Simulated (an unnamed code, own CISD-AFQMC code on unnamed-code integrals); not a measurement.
H2OSi, SMILES `O=[SiH2]` (charge 0, multiplicity 1).

Cartesian coordinates (Å):
SMILES: O=[SiH2]
```xyz
4

O      1.4020    -0.5086    -0.4105
Si     0.0333    -0.0121     0.0111
H     -1.2255    -0.7756    -0.1867
H     -0.2097     1.2963     0.6713
```
Charge 0, spin multiplicity 1.

Frozen-core correlation energies in cc-pVTZ at a geometry from PBE0-D3(BJ)/def2-TZVP, on an HF energy of -364.98096 Ha (<S^2> = 0.00). Wave-function levels are from the unnamed code, the walk from an own CISD-AFQMC code on the unnamed code integrals (time step 0.005/Ha, trial state from CCSD amplitudes, largest double 0.07).

| level | correlation energy (mHa) |
|---|---|
| MP2 | -361.7 |
| CCSD | -372.0 |
| CCSD(T) | -387.8 |

Q: What correlation energy does phaseless AFQMC give, and where does it lie among these levels?

A: -389.1 ± 0.4 mHa (one standard error). AFQMC minus each level: MP2 -27.5 mHa, CCSD -17.2 mHa, CCSD(T) -1.3 mHa.
